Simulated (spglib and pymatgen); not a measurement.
YZrFe4 in F-43m

Space group F-43m (No. 216); a = b = c = 7.2273 Å, α = β = γ = 90.00°

| atom | site | symmetry | x | y | z |
|---|---|---|---|---|---|
| Y | 4a | -43m | 0.0000 | 0.0000 | 0.0000 |
| Zr | 4c | -43m | 0.2500 | 0.2500 | 0.2500 |
| Fe | 16e | .3m | 0.6250 | 0.6250 | 0.6250 |

The cell is strained by +2 % along [010]; perpendicular directions and fractional coordinates are kept.

Which space group has the crystal after this change?

Tetragonal, point group -42m (order 8, from 24), Pearson symbol tI12. Geometry alone; nothing is said of energy. Sites in one of the equivalent settings:

Space group I-4m2 (No. 119); a = 5.1105 Å, b = 5.1105 Å, c = 7.3718 Å, α = 90.00°, β = 90.00°, γ = 90.00°

```
atom  site  symmetry       x       y       z
----  ----  --------  ------  ------  ------
Y       2a      -4m2  0.0000  0.0000  0.0000
Zr      2c      -4m2  0.0000  0.5000  0.2500
Fe      8i       .m.  0.2500  0.0000  0.3750
```

The structure is the DFT-relaxed one (GGA, GGA+U or r2SCAN) of Materials Project entry mp-1215709. Worked out with spglib and pymatgen to 0.01 Å.
